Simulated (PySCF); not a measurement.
tellurophene (C₄H₄Te), singlet, geometry from GFN2-xTB (core potentials on Te); DF-BLYP/def2-SVP run with PySCF.

The PySCF input:
```python
from pyscf import gto, scf, dft

mol = gto.M(
    atom='''
C     0.51514840   -1.96389458   -0.63114858
C    -0.89984360   -1.82959129   -0.60289761
C    -1.40051607   -0.63668794   -0.22155622
Te    0.07551653    0.74466981    0.24224604
C     1.24591129   -0.88787232   -0.27439338
H     0.97480673   -2.89421104   -0.92779972
H    -1.53762454   -2.65574482   -0.87763785
H    -2.44786994   -0.40604627   -0.15809830
H     2.31962786   -0.85855104   -0.25328362
''',
    basis='def2-svp',
    ecp={'Te': 'def2-svp'},
    verbose=4,
)

mf = dft.RKS(mol)
mf.xc = 'blyp'
mf.conv_tol = 1e-6
mf = mf.density_fit(auxbasis='def2-universal-jkfit')
mf.kernel()
```

Output, abridged:

```
PySCF version 2.14.0

[INPUT] verbose = 4
[INPUT] num. atoms = 9
[INPUT] num. electrons = 52
[INPUT] charge = 0
[INPUT] spin (= nelec alpha-beta = 2S) = 0
[INPUT] symmetry False subgroup None
[INPUT] Mole.unit = angstrom
[INPUT] Symbol           X                Y                Z      unit          X                Y                Z       unit  Magmom
[INPUT]  1 C      0.515148400000  -1.963894580000  -0.631148580000 AA    0.973489389508  -3.711222893718  -1.192697960108 Bohr   0.0
[INPUT]  2 C     -0.899843600000  -1.829591290000  -0.602897610000 AA   -1.700457958943  -3.457426457990  -1.139311364055 Bohr   0.0
[INPUT]  3 C     -1.400516070000  -0.636687940000  -0.221556220000 AA   -2.646591805352  -1.203165833414  -0.418680576994 Bohr   0.0
[INPUT]  4 Te     0.075516530000   0.744669810000   0.242246040000 AA    0.142705559578   1.407221994132   0.457778670360 Bohr   0.0
[INPUT]  5 C      1.245911290000  -0.887872320000  -0.274393380000 AA    2.354431113604  -1.677835518382  -0.518528338594 Bohr   0.0
[INPUT]  6 H      0.974806730000  -2.894211040000  -0.927799720000 AA    1.842117744083  -5.469266212293  -1.753287369248 Bohr   0.0
[INPUT]  7 H     -1.537624540000  -2.655744820000  -0.877637850000 AA   -2.905689263010  -5.018630366532  -1.658495173052 Bohr   0.0
[INPUT]  8 H     -2.447869940000  -0.406046270000  -0.158098300000 AA   -4.625803775156  -0.767316244201  -0.298762487759 Bohr   0.0
[INPUT]  9 H      2.319627860000  -0.858551040000  -0.253283620000 AA    4.383461366311  -1.622426329561  -0.478636673638 Bohr   0.0

nuclear repulsion = 233.95945750782
number of shells = 46
number of NR pGTOs = 185
number of NR cGTOs = 102
basis = def2-svp
ecp = {'Te': 'def2-svp'}

******** <class 'pyscf.df.df_jk.DFRKS'> ********
method = DFRKS
initial guess = minao
damping factor = 0
level_shift factor = 0
DIIS = <class 'pyscf.scf.diis.CDIIS'>
diis_start_cycle = 1
diis_space = 8
diis_damp = 0
SCF conv_tol = 1e-06
SCF conv_tol_grad = None
SCF max_cycles = 50
direct_scf = False
XC library pyscf.dft.libxc version 7.1.2
    S. Lehtola, C. Steigemann, M. J. T. Oliveira, and M. A. L. Marques,  SoftwareX 7, 1–5 (2018)
XC functionals = blyp
    A. D. Becke,  Phys. Rev. A 38, 3098 (1988)
    C. Lee, W. Yang, and R. G. Parr,  Phys. Rev. B 37, 785 (1988)
    B. Miehlich, A. Savin, H. Stoll, and H. Preuss,  Chem. Phys. Lett. 157, 200 (1989)
radial grids:
    Treutler-Ahlrichs [JCP 102, 346 (1995); DOI:10.1063/1.469408] (M4) radial grids

becke partition: Becke, JCP 88, 2547 (1988); DOI:10.1063/1.454033
pruning grids: <function nwchem_prune>
grids dens level: 3
symmetrized grids: False
atomic radii adjust function: <function treutler_atomic_radii_adjust>
small_rho_cutoff = 0
Set gradient conv threshold to 0.001
Initial guess from minao.
tot grids = 117664
init E= -395.490520548143
  HOMO = -0.656637979524471  LUMO = -0.646927110338343  gap/eV = 0.26425
cycle= 1 E= -419.1084088518  delta_E= -23.6  |g|= 3.72  |ddm|= 9.49
  HOMO = -0.0452364204492521  LUMO = -0.00859437266193769  gap/eV = 0.99708
cycle= 2 E= -394.216447553684  delta_E= 24.9  |g|= 10.1  |ddm|= 46.4
  HOMO = -0.0846191999160499  LUMO = 0.0410378418405257  gap/eV = 3.41930
cycle= 3 E= -421.505675874687  delta_E= -27.3  |g|= 1.65  |ddm|= 45.4
  HOMO = -0.0829096179269939  LUMO = -0.0372151104931469  gap/eV = 1.24341
cycle= 4 E= -421.867517998379  delta_E= -0.362  |g|=  1.4  |ddm|= 4.41
  HOMO = -0.219514397651956  LUMO = -0.0749970995191644  gap/eV = 3.93252
cycle= 5 E= -422.514617673226  delta_E= -0.647  |g|= 0.432  |ddm|= 2.06
  HOMO = -0.186674405475443  LUMO = -0.0462373984338884  gap/eV = 3.82149
cycle= 6 E= -422.566208601532  delta_E= -0.0516  |g|= 0.0592  |ddm|= 0.581
  HOMO = -0.192610591615804  LUMO = -0.0494173699536349  gap/eV = 3.89649
cycle= 7 E= -422.566591015615  delta_E= -0.000382  |g|= 0.0457  |ddm|= 0.138
  HOMO = -0.191052873258846  LUMO = -0.0493267301191556  gap/eV = 3.85656
cycle= 8 E= -422.567183667116  delta_E= -0.000593  |g|= 0.00981  |ddm|= 0.0629
  HOMO = -0.191344276265188  LUMO = -0.0494930804336461  gap/eV = 3.85997
cycle= 9 E= -422.567211913575  delta_E= -2.82e-05  |g|= 0.00162  |ddm|= 0.0101
  HOMO = -0.191211045921565  LUMO = -0.0493525849670463  gap/eV = 3.86017
cycle= 10 E= -422.567213053754  delta_E= -1.14e-06  |g|= 0.00027  |ddm|= 0.00286
  HOMO = -0.19121239377284  LUMO = -0.0493622219067015  gap/eV = 3.85994
cycle= 11 E= -422.567213059679  delta_E= -5.93e-09  |g|= 0.000214  |ddm|= 0.000407
  HOMO = -0.19120972215103  LUMO = -0.0493570448096934  gap/eV = 3.86001
Extra cycle  E= -422.567212922513  delta_E= 1.37e-07  |g|= 0.000694  |ddm|= 0.00101
converged SCF energy = -422.567212922513
```
